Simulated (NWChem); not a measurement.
# C$_{3}$H$_{4}$N$_{2}$; SMILES N1=CC=NC1

```xyz
9

C      0.7372     0.0000     0.9031
N      1.1817     0.0000    -0.2994
C      0.0000     0.0000    -1.1202
N     -1.1817     0.0000    -0.2994
C     -0.7372     0.0000     0.9031
H      1.3939     0.0000     1.7796
H      0.0000    -0.8814    -1.7877
H      0.0000     0.8814    -1.7877
H     -1.3939     0.0000     1.7796
```
Atoms are numbered in this order, from 1.

Results from NWChem. Geometry: optimised at PBE0/def2-SVP. B3LYP is NWChem's, with the RPA form of VWN correlation. Field at 589 nm.

For level B3LYP/def2-SVPD:

```
Item                              Result
--------------------------------  ------
isotropic polarisability (bohr³)    47.1
anisotropy (bohr³)                  23.4
```

Problem. What are these values for level B3LYP/def2-SVP?

Solution. The isotropic polarisability (bohr³) comes out as 39.9 and the anisotropy (bohr³) comes out as 25.6.
